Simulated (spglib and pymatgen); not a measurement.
This cell was written in a non-standard basis with a shifted origin.

```cif
data_Al4Cu4Sc4
_chemical_formula_sum 'Al4 Cu4 Sc4'
_space_group_name_H-M_alt 'P 1'
_space_group_IT_number 1
_cell_length_a 9.86345
_cell_length_b 9.86345
_cell_length_c 5.18911
_cell_angle_alpha 75.246
_cell_angle_beta 58.258
_cell_angle_gamma 126.103
loop_
_space_group_symop_operation_xyz
  'x, y, z'
loop_
_atom_site_label
_atom_site_type_symbol
_atom_site_fract_x
_atom_site_fract_y
_atom_site_fract_z
_atom_site_occupancy
Al1 Al 0.16740 0.72544 0.99528 1
Al2 Al 0.77697 0.07441 0.22068 1
Al3 Al 0.26297 0.56041 0.24868 1
Al4 Al 0.68860 0.72544 0.47408 1
Cu1 Cu 0.10321 0.90065 0.72022 1
Cu2 Cu 0.10259 0.90003 0.23468 1
Cu3 Cu 0.58875 0.38619 0.74914 1
Cu4 Cu 0.26357 0.56101 0.73468 1
Sc1 Sc 0.56832 0.06228 0.93120 1
Sc2 Sc 0.78254 0.39611 0.05081 1
Sc3 Sc 0.41480 0.39611 0.41855 1
Sc4 Sc 0.96136 0.06228 0.53816 1
```

Task: Reduce this cell to its standard setting and name the space group.

Result: Orthorhombic, point group mm2, Pearson symbol oS24; the primitive cell holds 12 atoms. Sites, in one of the equivalent choices of origin:

Space group Amm2 (No. 38); a = 8.388 Å, b = 5.271 Å, c = 8.940 Å, α = β = γ = 90.00°

```csv
atom,site,symmetry,x,y,z
Sc,4c,.m.,0.1965,0.0000,0.3331
Sc,4c,.m.,0.3161,0.0000,0.6669
Al,4c,.m.,0.2606,0.0000,0.9962
Al,4d,m..,0.0000,0.2570,0.0882
Cu,2a,mm2,0.0000,0.0000,0.8318
Cu,4e,m..,0.5000,0.2428,0.4142
Cu,2b,mm2,0.5000,0.5000,0.6708
```

Coordinates from mp-1219356 of the Materials Project (computed, not measured). (spglib and pymatgen; tolerance 0.01 Å.)
